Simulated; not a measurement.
Breaking a bond: HCl, singlet.

- RHF/cc-pVDZ
- RMP2 = MP2 on RHF/cc-pVDZ, frozen core
- UHF/cc-pVDZ
- UMP2 = unnamed code with MP2 on UHF/cc-pVDZ, frozen core
- UCCSD = CCSD on UHF/cc-pVDZ, frozen core
- UCCSD(T) = CCSD(T) on UHF/cc-pVDZ, frozen core
- CASSCF(8,5)/cc-pVDZ
- MRCISD+Q = FIC MRCISD+Q on CASSCF(8,5)/cc-pVDZ, frozen core run with an electronic-structure code
- NEVPT2 = SC NEVPT2 on CASSCF(8,5)/cc-pVDZ, frozen core run with an electronic-structure code
- NEVPT4(SD) = FIC NEVPT4(SD) on CASSCF(8,5)/cc-pVDZ, frozen core
- RKS-CAM-B3LYP = restricted CAM-B3LYP/cc-pVDZ
- UKS-CAM-B3LYP = unrestricted CAM-B3LYP/cc-pVDZ
- RKS-B3LYP = restricted B3LYP/cc-pVDZ
- UKS-B3LYP = unrestricted B3LYP/cc-pVDZ
- RKS-PBE = restricted PBE/cc-pVDZ
- UKS-PBE = unrestricted PBE/cc-pVDZ
- FCI = full CI/cc-pVDZ, frozen core

All curves are set to zero at 1.28 Å and compared with full CI in the same basis at 1.28, 1.32, 1.35, 1.39, 1.50, 1.56, 1.72, 1.92, 2.14, 2.32, 2.60, 2.81, 3.10, 3.47, 3.86, 4.48, 5.04 Å.

Question: Which method stays most parallel to full CI over these points, and which least?

Answer: NEVPT4(SD) has the smallest spread and RHF the largest. In order (mEh): NEVPT4(SD) 0.30, MRCISD+Q 0.49, NEVPT2 0.74, UCCSD(T) 5.81, UKS-B3LYP 8.17, UKS-CAM-B3LYP 9.14, UCCSD 9.44, UKS-PBE 13.70, CASSCF(8,5) 15.99, UMP2 26.62, UHF 48.29, RMP2 60.34, RKS-PBE 66.96, RKS-B3LYP 85.49, RKS-CAM-B3LYP 121.12, RHF 178.26.

Errors against full CI at some of the points (mEh):

```
method         1.56 Å  1.92 Å  2.60 Å  3.10 Å  5.04 Å
-------------  ------  ------  ------  ------  ------
NEVPT4(SD)        0.0     0.0    -0.1    -0.2    -0.2
MRCISD+Q          0.0     0.0    -0.3    -0.4    -0.5
NEVPT2           -0.3    -0.4     0.1     0.3     0.2
UCCSD(T)          0.2     1.5     5.7     1.8    -0.2
UKS-B3LYP        -2.2    -0.6     3.9     4.2     5.7
UKS-CAM-B3LYP    -0.5     4.4     6.3     5.3     5.7
UCCSD             0.7     4.0     5.8     0.6    -1.4
UKS-PBE          -4.0    -4.8     3.4     4.7     8.4
CASSCF(8,5)      -3.5    -8.5   -14.4   -15.6   -16.0
UMP2              2.5    25.7     8.2     1.1    -1.0
UHF               5.8     8.2   -26.7   -35.1   -37.5
RMP2              2.5     9.5    34.7    48.3   -11.5
RKS-PBE          -4.0    -4.8    15.0    34.7    61.7
RKS-B3LYP        -2.2    -0.6    24.3    47.7    83.0
RKS-CAM-B3LYP    -0.5     4.4    37.9    67.8   120.6
RHF               5.8    19.4    67.3   106.4   178.3
```

The restricted form behind RHF, RMP2, RKS-CAM-B3LYP, RKS-B3LYP, RKS-PBE keeps the bonding electrons paired and can't separate into open-shell fragments. The T1 diagnostic of CCSD on the restricted reference of RMP2 exceeds 0.045 at 2.81 to 5.04 Å. The unrestricted determinant behind UHF, UMP2, UCCSD, UCCSD(T) is spin-contaminated at 1.92 to 5.04 Å (<S²> up to 1.0, against 0.00 for a pure singlet). The unrestricted determinant behind UKS-CAM-B3LYP, UKS-B3LYP is spin-contaminated at 2.14 to 5.04 Å (<S²> up to 1.0, against 0.00 for a pure singlet). The unrestricted determinant behind UKS-PBE is spin-contaminated at 2.32 to 5.04 Å (<S²> up to 1.0, against 0.00 for a pure singlet).
